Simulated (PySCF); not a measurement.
Gas-phase reaction: Ga2H6 + GaI3 = 3 GaI + 6 H

Computed with PySCF and rigid-rotor harmonic-oscillator thermochemistry at 1 bar. † marks an energy on the PBE0/def2-TZVP geometry and frequencies; other levels use their own. MP2 freezes the core. Open shells (unrestricted): H (multiplicity 2); the rest are closed-shell singlets. I: scalar-relativistic def2 core potential, no spin-orbit coupling. Ga: all electrons, no relativistic terms. Ga2H6: computed as isolated molecules; such fragments, hydroxides, amides, oligomers or adducts are transient or little studied in the gas. MP2 isn't extrapolated to the basis-set limit.

| level | ΔH°(298 K), kJ |
|---|---|
| BLYP/def2-TZVP† | ? |
| HF/def2-TZVP† | 1036 |
| M06-2X/def2-TZVP† | ? |
| MP2/def2-SVP† | 1323 |
| MP2/def2-TZVPP† | 1395 |
| PBE/def2-SVP | 1307 |
| PBE/def2-TZVP† | 1306 |
| PBE0/def2-QZVP† | ? |
| PBE0/def2-TZVP | ? |
| r2SCAN/def2-TZVP† | 1417 |
| LDA/def2-TZVP† | 1563 |

### Question
Some entries are withheld; supply them.

### Answer

- BLYP/def2-TZVP†, ΔH°(298 K), kJ: 1251
- M06-2X/def2-TZVP†, ΔH°(298 K), kJ: 1370
- PBE0/def2-QZVP†, ΔH°(298 K), kJ: 1352
- PBE0/def2-TZVP, ΔH°(298 K), kJ: 1348
